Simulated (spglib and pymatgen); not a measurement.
# RbSc$_{5}$Te$_{8}$: a form to analyse

Space group C2/m (No. 12); a = 21.527 Å, b = 4.186 Å, c = 10.343 Å, α = γ = 90.00°, β = 104.42°

| atom | site | symmetry | x | y | z |
|---|---|---|---|---|---|
| Rb | 2a | 2/m | 0.0000 | 0.0000 | 0.0000 |
| Sc | 4i | m | 0.2950 | 0.5000 | 0.1558 |
| Sc | 2d | 2/m | 0.0000 | 0.5000 | 0.5000 |
| Sc | 4i | m | 0.1561 | 0.0000 | 0.4764 |
| Te | 4i | m | 0.0753 | 0.0000 | 0.6639 |
| Te | 4i | m | 0.0846 | 0.5000 | 0.3162 |
| Te | 4i | m | 0.3349 | 0.0000 | 0.0030 |
| Te | 4i | m | 0.2624 | 0.0000 | 0.3421 |

**Question.** Which reflections appear in the electron diffraction pattern down [010]?

**Answer.** one of each Friedel pair, out to 0.33 1/Å (kinematic intensities, thin crystal, no double diffraction; above 0.5 % of the strongest):

```
hkl     g (1/Å)   d (Å)  I (%)
------  -------  ------  -----
200       0.096  10.424    3.2
001       0.100  10.017    6.8
2 0 -1    0.120   8.334    6.4
4 0 -1    0.193   5.182    5.3
2 0 -2    0.199   5.030    1.0
002       0.200   5.009    3.6
401       0.237   4.214    3.8
4 0 -2    0.240   4.167    1.3
202       0.242   4.131    0.8
6 0 -1    0.280   3.570    3.6
600       0.288   3.475    1.9
003       0.299   3.339     56
6 0 -2    0.307   3.261    100
402       0.309   3.232    4.6
4 0 -3    0.313   3.196    1.6
601       0.327   3.056     61
```

Coordinates from mp-13336 of the Materials Project (computed, not measured). Analysis: spglib and pymatgen, 0.01 Å.
